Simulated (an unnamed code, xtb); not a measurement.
This singlet lies 0.81 eV below the relaxed triplet at the level composite: frozen-core CCSD(T) with HF/cc-pVQZ and the correlation energy extrapolated as X^-3 from cc-pVTZ and cc-pVQZ, plus CCSDT(Q) minus CCSD(T) in cc-pVDZ // PBE0-D3(BJ)/def2-TZVP (unnamed code).

Species: CH$_{2}$S, SMILES `[CH]S` (lower singlet) (charge 0, multiplicity 1).

Problem. Give a relaxed geometry from GFN2-xTB (xtb).

Solution. Several could match; the one computed here: the end point of this relaxation, one of several conformers (outside a Z-matrix the atoms follow the SMILES, hydrogens last).
Z-matrix (Å, degrees):
```
S
C 1 1.6273
H 2 1.0931 1 114.15
H 1 1.3765 2 110.15 3 -0.02
```
